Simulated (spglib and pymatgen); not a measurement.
## HoSnAu structure problem

```yaml
crystal:
  lattice:
    - [4.59938, 0.00000, 0.00000]
    - [-2.29969, 3.98318, 0.00000]
    - [0.00000, 0.00000, 7.39059]
  atoms:
    - { symbol: Ho, position: [0.00000, 0.00000, 0.74776] }
    - { symbol: Ho, position: [0.00000, 0.00000, 0.24776] }
    - { symbol: Sn, position: [0.33333, 0.66667, 0.47569] }
    - { symbol: Sn, position: [0.66667, 0.33333, 0.97569] }
    - { symbol: Au, position: [0.33333, 0.66667, 0.08265] }
    - { symbol: Au, position: [0.66667, 0.33333, 0.58265] }
```

Give the reciprocal lattice vectors (with 2π) and the volume of the Brillouin zone.

rows in 1/Å:
```
1.3661  0.7887  0.0000
0.0000  1.5774  0.0000
0.0000  0.0000  0.8502
```

Zone volume 1.832 Å⁻³.

Reduce the Γ-centred 6×6×4 Monkhorst–Pack mesh by symmetry and time reversal: how many points are left?

21 of 144.

Structure: Materials Project mp-568814, relaxed with DFT. By spglib and pymatgen, symprec 0.01 Å.
